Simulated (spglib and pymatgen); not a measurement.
## Tb5Mg24 structure problem

Space group I-43m (No. 217); a = b = c = 11.2349 Å, α = β = γ = 90.00°

```
atom  site  symmetry       x       y       z
----  ----  --------  ------  ------  ------
Tb      2a      -43m  0.0000  0.0000  0.0000
Tb      8c       .3m  0.1885  0.1885  0.1885
Mg     24g       ..m  0.1430  0.1430  0.4699
Mg     24g       ..m  0.0893  0.0893  0.7203
```

Problem. Which lines does a powder of this crystal give with Cu Kα radiation (λ = 1.54184 Å)?

Solution. Simulated powder pattern, Cu Kα, λ = 1.54184 Å (kinematic, ideal powder, no thermal factors, no anomalous dispersion; the 30 strongest lines at most, above 1 %, up to 2θ = 90°):

| 2θ (°) | I/Imax (%) | hkl |
|---|---|---|
| 11.14 | 25 | (110) |
| 15.78 | 9.1 | (200) |
| 19.35 | 34 | (211) |
| 22.38 | 19 | (220) |
| 27.50 | 2.8 | (222) |
| 29.75 | 27 | (321) |
| 33.85 | 100 | (411)+(330) |
| 37.55 | 9.0 | (332) |
| 39.29 | 12 | (422) |
| 40.96 | 4.3 | (510)+(431) |
| 47.17 | 4.5 | (530)+(433) |
| 48.62 | 9.6 | (442)+(600) |
| 50.05 | 22 | (532)+(611) |
| 52.81 | 2.8 | (541) |
| 54.15 | 6.1 | (622) |
| 56.77 | 5.8 | (444) |
| 58.05 | 11 | (550)+(543) |
| 60.56 | 24 | (721)+(633) |
| 65.41 | 5.4 | (651)+(732) |
| 67.76 | 7.1 | (741)+(554) |
| 68.92 | 8.5 | (820)+(644) |
| 71.22 | 4.1 | (660)+(822) |
| 72.35 | 5.1 | (831)+(743) |
| 74.60 | 2.0 | (752) |
| 79.04 | 4.0 | (921)+(761) |
| 81.23 | 4.0 | (754)+(930) |
| 83.41 | 2.5 | (763)+(932) |
| 85.58 | 13 | (853)+(941) |
| 87.74 | 2.1 | (10 1 1)+(772) |
| 88.82 | 3.3 | (862)+(10 2 0) |

The structure is the DFT-relaxed one (GGA, GGA+U or r2SCAN) of Materials Project entry mp-1192763. Worked out with spglib and pymatgen to 0.01 Å.
